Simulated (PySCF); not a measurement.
Ligands exchanged one at a time, In F-NH2. Isolated molecules, 0 K electronic values unless said otherwise. One relaxed conformer stands for each flexible species; it need not be the lowest. Strings in code marks are SMILES.

The T1 excitation (TDA) from two functionals at the same geometries (r2SCAN-D4/def2-TZVP), both in PySCF: PBE-D3(BJ)/def2-TZVP and r2SCAN-D4/def2-TZVP. Excitations are Tamm–Dancoff values on a coarser integration grid. The basis has no diffuse functions, so Rydberg states are missing or too high.

```tsv
species	PBE-D3(BJ)/def2-TZVP (eV)	r2SCAN-D4/def2-TZVP (eV)
0 of 3 F replaced by NH2	4.54	5.06
1 of 3 F replaced by NH2 (`[F][In]([NH2])[F]`)	3.47	3.76
2 of 3 F replaced by NH2 (`[NH2][In]([NH2])[F]`)	3.76	4.13
3 of 3 F replaced by NH2 (`[In]([NH2])([NH2])[NH2]`)	3.62	3.98
```

Over these rows, drawn at random from the members with no instability flagged (it was tested for open shells, ions and some series alone), PBE minus r2SCAN-D4: mean -0.38 eV, from -0.51 eV to -0.28 eV.
